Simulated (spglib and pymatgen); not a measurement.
Space group P6₃/mmc (No. 194); a = 6.216 Å, b = 6.216 Å, c = 10.129 Å, α = 90.00°, β = 90.00°, γ = 120.00°

| atom | site | symmetry | x | y | z |
|---|---|---|---|---|---|
| La | 4f | 3m. | 0.3333 | 0.6667 | 0.0716 |
| Mg | 2a | -3m. | 0.0000 | 0.0000 | 0.0000 |
| Mg | 6h | mm2 | 0.3399 | 0.1700 | 0.2500 |

**Question.** Describe the stacking of atomic layers parallel to (100) and the surface mesh of an ideal cut.

**Answer.** Surface mesh 6.216 Å × 10.129 Å, angle 90.0°, area 62.96 Å². The stacking repeats (up to a lateral shift) every 5.383 Å. Layers (atoms within 0.1 Å grouped), per mesh:

```csv
layer,height (Å),atoms,gap to next (Å)
1,0.02,Mg La2,0.89
2,0.91,Mg2,0.91
3,1.83,Mg2,0.91
4,2.74,Mg2,0.89
5,3.64,La2 Mg,1.77
```

Coordinates from mp-1095697 of the Materials Project (computed, not measured). By spglib and pymatgen, symprec 0.01 Å.
